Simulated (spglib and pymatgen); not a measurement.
**Gd₂(Ga₃Co)₃: a form to analyse**

```yaml
crystal:
  lattice:
    - [6.30750, -3.66378, 0.00000]
    - [6.30750, 3.66378, 0.00000]
    - [0.00000, 0.00000, 9.41280]
  atoms:
    - { symbol: Gd, position: [0.66848, 0.00264, 0.25000] }
    - { symbol: Gd, position: [0.33152, 0.99736, 0.75000] }
    - { symbol: Gd, position: [0.00264, 0.66848, 0.75000] }
    - { symbol: Gd, position: [0.99736, 0.33152, 0.25000] }
    - { symbol: Ga, position: [0.54744, 0.66408, 0.25000] }
    - { symbol: Ga, position: [0.45256, 0.33592, 0.75000] }
    - { symbol: Ga, position: [0.66408, 0.54744, 0.75000] }
    - { symbol: Ga, position: [0.33592, 0.45256, 0.25000] }
    - { symbol: Ga, position: [0.87623, 0.12377, 0.75000] }
    - { symbol: Ga, position: [0.12377, 0.87623, 0.25000] }
    - { symbol: Ga, position: [0.33569, 0.66431, 0.55635] }
    - { symbol: Ga, position: [0.66431, 0.33569, 0.44365] }
    - { symbol: Ga, position: [0.66431, 0.33569, 0.05635] }
    - { symbol: Ga, position: [0.33569, 0.66431, 0.94365] }
    - { symbol: Ga, position: [0.66566, 0.00266, 0.56984] }
    - { symbol: Ga, position: [0.33434, 0.99734, 0.43016] }
    - { symbol: Ga, position: [0.33434, 0.99734, 0.06984] }
    - { symbol: Ga, position: [0.66566, 0.00266, 0.93016] }
    - { symbol: Ga, position: [0.00266, 0.66566, 0.43016] }
    - { symbol: Ga, position: [0.99734, 0.33434, 0.56984] }
    - { symbol: Ga, position: [0.99734, 0.33434, 0.93016] }
    - { symbol: Ga, position: [0.00266, 0.66566, 0.06984] }
    - { symbol: Co, position: [0.00000, 0.00000, 0.50000] }
    - { symbol: Co, position: [0.00000, 0.00000, 0.00000] }
    - { symbol: Co, position: [0.67082, 0.67082, 0.50000] }
    - { symbol: Co, position: [0.32918, 0.32918, 0.50000] }
    - { symbol: Co, position: [0.32918, 0.32918, 0.00000] }
    - { symbol: Co, position: [0.67082, 0.67082, 0.00000] }
```

Problem. Give it as an XYZ file.

Solution. 
```xyz
28
Lattice="6.3075 -3.6638 0.0000 6.3075 3.6638 0.0000 0.0000 0.0000 9.4128" Properties=species:S:1:pos:R:3 pbc="T T T"
Gd     4.2331    -2.4395     2.3532
Gd     8.3819     2.4395     7.0596
Gd     4.2331     2.4395     7.0596
Gd     8.3819    -2.4395     2.3532
Ga     7.6417     0.4273     2.3532
Ga     4.9733    -0.4273     7.0596
Ga     7.6417    -0.4273     7.0596
Ga     4.9733     0.4273     2.3532
Ga     6.3075    -2.7569     7.0596
Ga     6.3075     2.7569     2.3532
Ga     6.3075     1.2040     5.2368
Ga     6.3075    -1.2040     4.1760
Ga     6.3075    -1.2040     0.5304
Ga     6.3075     1.2040     8.8824
Ga     4.2154    -2.4291     5.3638
Ga     8.3996     2.4291     4.0490
Ga     8.3996     2.4291     0.6574
Ga     4.2154    -2.4291     8.7554
Ga     4.2154     2.4291     4.0490
Ga     8.3996    -2.4291     5.3638
Ga     8.3996    -2.4291     8.7554
Ga     4.2154     2.4291     0.6574
Co     0.0000     0.0000     4.7064
Co     0.0000     0.0000     0.0000
Co     8.4624     0.0000     4.7064
Co     4.1526     0.0000     4.7064
Co     4.1526     0.0000     0.0000
Co     8.4624     0.0000     0.0000
```

Coordinates from mp-866782 of the Materials Project (computed, not measured). Worked out with spglib and pymatgen to 0.01 Å.
